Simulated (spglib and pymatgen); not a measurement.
**Tb₂B₂C₃ structure problem**

```cif
data_C6B4Tb4
_chemical_formula_sum 'Tb4 B4 C6'
_space_group_name_H-M_alt 'Cmmm'
_space_group_IT_number 65
_space_group_name_Hall '-C 2 2'
_cell_length_a 3.39054
_cell_length_b 13.29174
_cell_length_c 3.70541
_cell_angle_alpha 90.000
_cell_angle_beta 90.000
_cell_angle_gamma 90.000
loop_
_space_group_symop_operation_xyz
  'x, y, z'
  '-x, -y, -z'
  '-x, -y, z'
  'x, y, -z'
  'x, -y, -z'
  '-x, y, z'
  '-x, y, -z'
  'x, -y, z'
  'x+1/2, y+1/2, z'
  '-x+1/2, -y+1/2, -z'
  '-x+1/2, -y+1/2, z'
  'x+1/2, y+1/2, -z'
  'x+1/2, -y+1/2, -z'
  '-x+1/2, y+1/2, z'
  '-x+1/2, y+1/2, -z'
  'x+1/2, -y+1/2, z'
loop_
_atom_site_label
_atom_site_type_symbol
_atom_site_symmetry_multiplicity
_atom_site_Wyckoff_symbol
_atom_site_fract_x
_atom_site_fract_y
_atom_site_fract_z
_atom_site_occupancy
Tb1 Tb 4 i 0.00000 0.13702 0.00000 1
B1 B 4 j 0.50000 0.21679 0.50000 1
C1 C 4 j 0.50000 0.10059 0.50000 1
C2 C 2 c 0.00000 0.50000 0.50000 1
```

### Question
Which lines does a powder of this crystal give with Cu Kα radiation (λ = 1.54184 Å)?

### Answer
Simulated powder pattern, Cu Kα, λ = 1.54184 Å (kinematic, ideal powder, no thermal factors, no anomalous dispersion; the 30 strongest lines at most, above 1 %, up to 2θ = 90°):

| 2θ (°) | I/Imax (%) | hkl |
|---|---|---|
| 13.32 | 10 | (020) |
| 24.02 | 88 | (001) |
| 26.83 | 87 | (040) |
| 27.14 | 57 | (110) |
| 33.27 | 79 | (130) |
| 36.31 | 85 | (041) |
| 36.55 | 100 | (111) |
| 41.45 | 95 | (131) |
| 43.25 | 9.3 | (150) |
| 47.84 | 9.2 | (061) |
| 49.18 | 25 | (002) |
| 50.07 | 11 | (151) |
| 54.10 | 18 | (200) |
| 55.29 | 10 | (080) |
| 55.46 | 27 | (170) |
| 56.90 | 22 | (042) |
| 57.07 | 16 | (112) |
| 60.01 | 16 | (201) |
| 60.67 | 28 | (132) |
| 61.13 | 12 | (081) |
| 61.29 | 35 | (171) |
| 61.40 | 18 | (240) |
| 66.91 | 28 | (241) |
| 76.11 | 13 | (202) |
| 77.25 | 20 | (172) |
| 82.39 | 15 | (242) |
| 83.64 | 8.7 | (113) |
| 85.27 | 8.5 | (1 11 0) |
| 86.03 | 9.8 | (281) |
| 86.74 | 12 | (133) |

The structure is the DFT-relaxed one (GGA, GGA+U or r2SCAN) of Materials Project entry mp-568624. By spglib and pymatgen, symprec 0.01 Å.
